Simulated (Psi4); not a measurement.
C$_{3}$H$_{8}$O, charge +1, doublet, geometry from GFN2-xTB (a state made from the parent by changing its charge; the spin is typed, not shown lowest); R2SCAN/def2-SVP (Psi4 1.11).

The Psi4 input:
```
memory 2 GB

molecule {
1 2
C    -1.11686068    0.91448982   -0.18267305
C    -0.00600462   -0.10553909   -0.23022074
C     1.42178445    0.38014405    0.02525684
O    -0.23004934   -1.29325109    0.38519967
H    -0.85733112    1.80854267   -0.74313154
H    -1.30269267    1.20090080    0.85824662
H    -2.06150487    0.52287621   -0.56590955
H     0.10248991   -0.34324818   -1.33571515
H     1.48797609    0.65481127    1.08373012
H     2.15372029   -0.41439145   -0.12331973
H     1.67146351    1.23495232   -0.59517657
H    -1.14724139   -1.45300350    0.66550005
}

set {
  basis def2-svp
  reference uks
}

energy('r2scan')
print_variables()
```

Problem. What does Psi4 print? Leave out banner, timings and long lists.

Solution. 
```
   => Loading Basis Set <=

    Name: DEF2-SVP
    Role: ORBITAL
    Keyword: BASIS

         ---------------------------------------------------------
                                   SCF
               by Justin Turney, Rob Parrish, Andy Simmonett
                          and Daniel G. A. Smith
                              UKS Reference
         ---------------------------------------------------------

  ==> Geometry <==

    Molecular point group: c1
    Full point group: C1

    Geometry (in Angstrom), charge = 1, multiplicity = 2:

       Center              X                  Y                   Z               Mass
    ------------   -----------------  -----------------  -----------------  -----------------
         C           -1.116105684291     0.967434628824    -0.195126157909    12.000000000000
         C           -0.005249624291    -0.052594281176    -0.242673847909    12.000000000000
         C            1.422539445709     0.433088858824     0.012803732091    12.000000000000
         O           -0.229294344291    -1.240306281176     0.372746562091    15.994914619570
         H           -0.856576124291     1.861487478824    -0.755584647909     1.007825032230
         H           -1.301937674291     1.253845608824     0.845793512091     1.007825032230
         H           -2.060749874291     0.575821018824    -0.578362657909     1.007825032230
         H            0.103244905709    -0.290303371176    -1.348168257909     1.007825032230
         H            1.488731085709     0.707756078824     1.071277012091     1.007825032230
         H            2.154475285709    -0.361446641176    -0.135772837909     1.007825032230
         H            1.672218505709     1.287897128824    -0.607629677909     1.007825032230
         H           -1.146486394291    -1.400058691176     0.653046942091     1.007825032230

  Running in c1 symmetry.

  Rotational constants: A =      0.29947  B =      0.26175  C =      0.15537 [cm^-1]
  Rotational constants: A =   8977.94719  B =   7847.02000  C =   4657.93179 [MHz]
  Nuclear repulsion =  135.322875628434389

  Charge       = 1
  Multiplicity = 2
  Electrons    = 33
  Nalpha       = 17
  Nbeta        = 16

  ==> Algorithm <==

  SCF Algorithm Type is DF.
  DIIS enabled.
  MOM disabled.
  Fractional occupation disabled.
  Guess Type is SAD.
  Energy threshold   = 1.00e-06
  Density threshold  = 1.00e-06
  Integral threshold = 1.00e-12

  ==> Primary Basis <==

  Basis Set: DEF2-SVP
    Blend: DEF2-SVP
    Number of shells: 48
    Number of basis functions: 96
    Number of Cartesian functions: 100
    Spherical Harmonics?: true
    Max angular momentum: 2

  ==> DFT Potential <==

   => LibXC <=

    Version 7.1.2
    S. Lehtola, C. Steigemann, M. J. T. Oliveira, and M. A. L. Marques,  SoftwareX 7, 1–5 (2018) (10.1016/j.softx.2017.11.002)

   => Composite Functional: R2SCAN <=

    r2SCAN Meta-GGA XC Functional  (0.1021/acs.jpclett.0c02405)
    J. W. Furness, A. D. Kaplan, J. Ning, J. P. Perdew, J. Sun  J. Phys. Chem. Lett.  11, 8208–8215, 2020

    Deriv               =              1
    GGA                 =           TRUE
    Meta                =           TRUE

    Exchange Hybrid     =          FALSE
    MP2 Hybrid          =          FALSE

   => Exchange Functionals <=

    1.0000   XC_MGGA_X_R2SCAN

   => Correlation Functionals <=

    1.0000   XC_MGGA_C_R2SCAN

   => LibXC Density Thresholds  <==

    XC_MGGA_C_R2SCAN:  1.00E-15
    XC_MGGA_X_R2SCAN:  1.00E-11

   => Molecular Quadrature <=

    Radial Scheme          =       TREUTLER
    Pruning Scheme         =           NONE
    Nuclear Scheme         =       TREUTLER

    Blocking Scheme        =         OCTREE
    BS radius alpha        =              1
    Pruning alpha          =              1
    Radial Points          =             75
    Spherical Points       =            302
    Total Points           =         256207
    Total Blocks           =           1940
[...]

   -------------------------
    Irrep   Nso     Nmo
   -------------------------
     A         96      96
   -------------------------
    Total      96      96
   -------------------------

  ==> Iterations <==

                           Total Energy        Delta E     RMS |[F,P]|

   @DF-UKS iter SAD:  -193.60071742764239   -1.93601e+02   0.00000e+00
   @DF-UKS iter   1:  -193.43476482732311    1.65953e-01   7.86185e-03 DIIS/ADIIS
   @DF-UKS iter   2:  -193.19716583754098    2.37599e-01   9.90950e-03 DIIS/ADIIS
   @DF-UKS iter   3:  -193.67386762102686   -4.76702e-01   3.92563e-03 DIIS/ADIIS
   @DF-UKS iter   4:  -193.73133265725343   -5.74650e-02   1.35194e-03 DIIS/ADIIS
   @DF-UKS iter   5:  -193.73831977610004   -6.98712e-03   2.68123e-04 DIIS/ADIIS
   @DF-UKS iter   6:  -193.73866199670238   -3.42221e-04   1.24075e-04 DIIS/ADIIS
   @DF-UKS iter   7:  -193.73872957197830   -6.75753e-05   4.94600e-05 DIIS
   @DF-UKS iter   8:  -193.73874073535470   -1.11634e-05   1.58532e-05 DIIS
   @DF-UKS iter   9:  -193.73874193920614   -1.20385e-06   2.35023e-06 DIIS
   @DF-UKS iter  10:  -193.73874196898373   -2.97776e-08   1.41095e-06 DIIS
   @DF-UKS iter  11:  -193.73874197872021   -9.73648e-09   4.22937e-07 DIIS
  Energy and wave function converged.

  ==> Post-Iterations <==

   Electrons on quadrature grid:
      Nalpha   =   17.0000048988 ; deviation = 4.899e-06
      Nbeta    =   16.0000060657 ; deviation = 6.066e-06
      Ntotal   =   33.0000109646 ; deviation = 1.096e-05

   @Spin Contamination Metric:   4.241713125E-03
   @S^2 Expected:                7.500000000E-01
   @S^2 Observed:                7.542417131E-01
   @S   Expected:                5.000000000E-01
   @S   Observed:                5.000000000E-01

    Orbital Energies [Eh]
    ---------------------

    Alpha Occupied:

[...]
    Alpha Virtual:

[...]
      96A      3.538005

    Beta Occupied:

[...]
      16A     -0.544481

    Beta Virtual:

[...]
    Final Occupation by Irrep:
              A
    DOCC [    16 ]
    SOCC [     1 ]
    NA   [    17 ]
    NB   [    16 ]

  @DF-UKS Final Energy:  -193.73874197872021

   => Energetics <=

    Nuclear Repulsion Energy =            135.3228756284343888
    One-Electron Energy =                -521.4847040663391908
    Two-Electron Energy =                 219.8100939455534331
    DFT Exchange-Correlation Energy =     -27.3870074863688799
    Empirical Dispersion Energy =           0.0000000000000000
    VV10 Nonlocal Energy =                  0.0000000000000000
    Total Energy =                       -193.7387419787202134

  UHF NO Occupations:
  HONO-2 :   15  A 1.9996738
  HONO-1 :   16  A 1.9987472
  HONO-0 :   17  A 1.0000000
  LUNO+0 :   18  A 0.0012528
  LUNO+1 :   19  A 0.0003262
  LUNO+2 :   20  A 0.0001810
  LUNO+3 :   21  A 0.0001209

Computation Completed

Properties will be evaluated at   0.000000,   0.000000,   0.000000 [a0]

Properties computed using the SCF density matrix

 Multipole Moments:

 ------------------------------------------------------------------------------------
     Multipole            Electronic (a.u.)      Nuclear  (a.u.)        Total (a.u.)
 ------------------------------------------------------------------------------------

 L = 1.  Multiply by 2.5417464519 to convert [e a0] to [Debye]
 Dipole X            :         -0.5418268            0.0485089           -0.4933179
 Dipole Y            :         -3.2890285            3.4017406            0.1127121
 Dipole Z            :          0.6385857           -0.8001209           -0.1615353
 Magnitude           :                                                    0.5311876

 ------------------------------------------------------------------------------------

  Variable Map:
  ----------------------------------------------------------------------------
[...]
  Array Variable Map:
  ----------------------------------------------------------------------------
[...]
[...]
```
